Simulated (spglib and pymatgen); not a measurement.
**Ba$_{2}$Ho(CuO$_{2}$)$_{4}$ structure problem**

```cif
data_Ba4Cu8Ho2O16
_chemical_formula_sum 'Ba4 Ho2 Cu8 O16'
_space_group_name_H-M_alt 'Cmmm'
_space_group_IT_number 65
_space_group_name_Hall '-C 2 2'
_cell_length_a 3.89435
_cell_length_b 27.47332
_cell_length_c 3.87946
_cell_angle_alpha 90.000
_cell_angle_beta 90.000
_cell_angle_gamma 90.000
loop_
_atom_site_label
_atom_site_type_symbol
_atom_site_symmetry_multiplicity
_atom_site_Wyckoff_symbol
_atom_site_fract_x
_atom_site_fract_y
_atom_site_fract_z
_atom_site_occupancy
Ba1 Ba 4 j 0.50000 0.13555 0.50000 1
Ho1 Ho 2 c 0.00000 0.50000 0.50000 1
Cu1 Cu 4 i 0.00000 0.06092 0.00000 1
Cu2 Cu 4 i 0.00000 0.21260 0.00000 1
O1 O 4 i 0.00000 0.28155 0.00000 1
O2 O 4 i 0.00000 0.44851 0.00000 1
O3 O 4 j 0.50000 0.44839 0.50000 1
O4 O 4 i 0.00000 0.14525 0.00000 1
```

Task: Which lines does a powder of this crystal give with Ag Kα radiation (λ = 0.560885 Å)?

Result: Simulated powder pattern, Ag Kα, λ = 0.560885 Å (kinematic, ideal powder, no thermal factors, no anomalous dispersion; the 30 strongest lines at most, above 1 %, up to 2θ = 30°):

```tsv
2θ (°)	d (Å)	I/Imax (%)	hkl
2.34	13.737	62	(020)
7.02	4.579	7.6	(060)
8.34	3.856	14	(110)
8.62	3.733	20	(021)
9.52	3.378	13	(041)
10.87	2.960	41	(061)
11.65	2.764	95	(170)
11.77	2.735	100	(111)
12.23	2.632	8.6	(131)
12.52	2.571	65	(081)
13.41	2.402	13	(190)
14.31	2.251	20	(171)
15.78	2.043	11	(191)
16.43	1.962	21	(0 14 0)
16.56	1.947	34	(200)
16.63	1.940	34	(002)
19.27	1.675	9.3	(1 13 1)
19.85	1.627	17	(261)
20.35	1.588	43	(172)
20.82	1.552	32	(281)
21.21	1.524	35	(1 15 1)
21.42	1.509	6.7	(192)
23.41	1.382	14	(2 14 0)
23.46	1.380	14	(0 14 2)
23.55	1.374	23	(202)
26.31	1.232	9.7	(370)
26.36	1.230	11	(311)
26.45	1.226	10	(113)
26.80	1.210	7.3	(083)
28.85	1.126	14	(2 14 2)
```

Structure: Materials Project mp-6205, relaxed with DFT. By spglib and pymatgen, symprec 0.01 Å.
